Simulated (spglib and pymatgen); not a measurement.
```cif
data_Br14Mn4Rb6
_chemical_formula_sum 'Rb6 Mn4 Br14'
_space_group_name_H-M_alt 'I4/mmm'
_space_group_IT_number 139
_space_group_name_Hall '-I 4 2'
_cell_length_a 5.40838
_cell_length_b 5.40838
_cell_length_c 27.81181
_cell_angle_alpha 90.000
_cell_angle_beta 90.000
_cell_angle_gamma 90.000
loop_
_atom_site_label
_atom_site_type_symbol
_atom_site_symmetry_multiplicity
_atom_site_Wyckoff_symbol
_atom_site_fract_x
_atom_site_fract_y
_atom_site_fract_z
_atom_site_occupancy
Rb1 Rb 4 e 0.00000 0.00000 0.18082 1
Rb2 Rb 2 a 0.00000 0.00000 0.00000 1
Mn1 Mn 4 e 0.00000 0.00000 0.40008 1
Br1 Br 8 g 0.00000 0.50000 0.09592 1
Br2 Br 4 e 0.00000 0.00000 0.30556 1
Br3 Br 2 b 0.00000 0.00000 0.50000 1
```

### Question
Do the factor-group analysis of the Γ-point phonons.

### Answer
Point group 4/mmm, 12 atoms in the primitive cell, 36 modes. Γ = 4A1g + B1g + 5Eg + 6A2u + B2u + 7Eu. Acoustic: A2u + Eu. IR active: 5A2u + 6Eu. Raman active: 4A1g + B1g + 5Eg. Silent: B2u. (Labels as in phonopy's character tables, standard setting.)

The structure is the DFT-relaxed one (GGA, GGA+U or r2SCAN) of Materials Project entry mp-28002. By spglib and pymatgen, symprec 0.01 Å.
